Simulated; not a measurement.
Parameter sweep on PdS (F-43m, 2 atoms in the cell)

```
CELL_PARAMETERS angstrom
      0.00000     2.72325     2.72325
      2.72325     0.00000     2.72325
      2.72325     2.72325     0.00000
ATOMIC_POSITIONS crystal
  S  0.25000 0.25000 0.25000
  Pd 0.00000 0.00000 0.00000
```

Base run A: the program with PBE, self-consistent single point.

Its settings: basis.ecutwfc = 30.9 Ry; kpoints.mp_grid.grid = 10 10 10; hamiltonian.xc = pbe; hamiltonian.pseudopotentials = {kind: paw} (the program's default PAW files); scf.occupations.method = cold; scf.occupations.width = 0.0073 Ry.

The starting cell was generated: these elements placed on a structure prototype, without a prior relaxation; it need not be a known phase or ordering of this composition. Its lattice was rescaled by a random factor within 2.5 % of one. Spin polarisation is off. The program's pressure includes its estimate of the finite-basis (Pulay) stress.

ΔF is the free energy per atom less that of run A. 

The first pressure column holds the program's estimate of the finite-basis (Pulay) stress, which hides part of the cutoff error; the other is without it.

In some runs the Pulay estimate is large (up to 56 GPa), a sign of a cutoff far from converged.

Runs:
- B: lattice scaled by 0.97
- C: lattice scaled by 0.97; basis.ecutwfc: 30.9 Ry → 18.4 Ry
- D: lattice scaled by 0.985
- E: lattice scaled by 0.985; basis.ecutwfc: 30.9 Ry → 18.4 Ry
- F: lattice scaled by 1.015
- G: lattice scaled by 1.015; basis.ecutwfc: 30.9 Ry → 18.4 Ry
- H: lattice scaled by 1.03
- I: lattice scaled by 1.03; basis.ecutwfc: 30.9 Ry → 18.4 Ry
- J: basis.ecutwfc: 30.9 Ry → 18.4 Ry

| run | ΔF (meV/atom) | pressure (GPa) | pressure at a fixed set of plane waves (GPa) |
|---|---|---|---|
| A | 0.00 | -0.96 | -0.99 |
| B | 40.2 | 9.17 | 9.13 |
| C | 1011.9 | 10.54 | -45.26 |
| D | 6.6 | 3.51 | 3.47 |
| E | 971.1 | 5.35 | -48.25 |
| F | 16.0 | -4.45 | -4.48 |
| G | 965.5 | -3.20 | -51.42 |
| H | 50.8 | -7.14 | -7.17 |
| I | 991.6 | -6.29 | -51.89 |
| J | 959.4 | 0.96 | -50.34 |

Run J against A: The free energy rises by 959 meV/atom and the pressure goes from -0.96 to 0.96 GPa.

Run B against A: The free energy goes up by 40.2 meV/atom and the pressure goes from -0.96 to 9.17 GPa.

Keys are those of the program.
